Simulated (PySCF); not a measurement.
Gas-phase reaction: 2 trisilylamine + 2 NH2 → 2 SiH2(NH2)2 + i-Si4H10

Energies from PySCF, thermal terms from the rigid-rotor harmonic-oscillator model, ideal gas at 1 bar. † marks an energy on the PBE0/def2-TZVP geometry and frequencies; other levels use their own. CCSD(T) freezes the core. 6-31G* has spherical d functions here. Open shells (unrestricted): NH2 (multiplicity 2); the rest are closed-shell singlets. B3LYP is the form with VWN-RPA correlation. No R ln 2 is added for the mirror-image form of SiH2(NH2)2. SiH2(NH2)2: computed as isolated molecules; such fragments, hydroxides, amides, oligomers or adducts are transient or little studied in the gas. CCSD(T) isn't extrapolated to the basis-set limit. The harmonic model lacks anharmonicity and excited electronic states, which grow with temperature; levels with a mode under 35 cm⁻¹ are left out. Internal rotation in trisilylamine, SiH2(NH2)2, i-Si4H10 is treated as a harmonic vibration of one conformer, which makes the entropy rough.

ΔH° and ΔS° at 298 K: B3LYP/6-31G* -351 kJ, -141 J/K; BLYP/def2-TZVP† -362 kJ, -134 J/K; CCSD(T)/def2-SVP† -318 kJ, -134 J/K; PBE/def2-SVP -438 kJ, -156 J/K.

Problem. With the heat capacities included, give log10 K (1 bar) at 500, 600, 800, 1400, 2000 K from B3LYP/6-31G*, BLYP/def2-TZVP†, CCSD(T)/def2-SVP†, PBE/def2-SVP.

Solution. 
```
T (K)  B3LYP/6-31G*  BLYP/def2-TZVP†  CCSD(T)/def2-SVP†  PBE/def2-SVP
-----  ------------  ---------------  -----------------  ------------
500            29.4             30.9               26.3          37.7
600            23.3             24.7               20.8          30.1
800            15.8             16.9               14.0          20.7
1400            6.2              7.0                5.3           8.6
2000            2.3              3.0                1.9           3.8
```
